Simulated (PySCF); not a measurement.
Gas-phase reaction: c-Si₃H₆ + 2 H + C₃H₇ (i-propyl) = 3 CH₃SiH₂

Computed with PySCF and rigid-rotor harmonic-oscillator thermochemistry at 1 bar. † marks an energy on the PBE0/def2-TZVP geometry and frequencies; other levels use their own. MP2 freezes the core. 6-31G* has spherical d functions here. Open shells (unrestricted): H (multiplicity 2), C₃H₇ (i-propyl) (multiplicity 2), CH₃SiH₂ (multiplicity 2); the rest are closed-shell singlets. B3LYP is the form with VWN-RPA correlation. c-Si₃H₆, CH₃SiH₂: computed as isolated molecules; such fragments, hydroxides, amides, oligomers or adducts are transient or little studied in the gas. MP2 isn't extrapolated to the basis-set limit; its ΔH°(298 K) is -340.2 kJ in def2-SVP and -359.6 kJ in def2-TZVPP. The harmonic model lacks anharmonicity and excited electronic states, which grow with temperature; levels with a mode under 35 cm⁻¹ are left out. Internal rotation in C₃H₇ (i-propyl), CH₃SiH₂ is treated as a harmonic vibration of one conformer, which makes the entropy rough.

| level | ΔE electronic, kJ | ΔH°(298 K), kJ | ΔS°(298 K), J/K | ΔG°(1800 K), kJ |
|---|---|---|---|---|
| B3LYP/6-31G* | -403 | -367 | -22 | -277 |
| MP2/def2-SVP† | -376 | -340 | -27 | -242 |
| PBE/def2-SVP | -351 | -316 | -27 | -217 |
| PBE/def2-TZVP† | -366 | -330 | -27 | -232 |
| ωB97X-V/def2-TZVP† | -374 | -338 | -27 | -240 |
ΔH° is lowest at B3LYP/6-31G* and highest at PBE/def2-SVP. No reference value is set beside these.
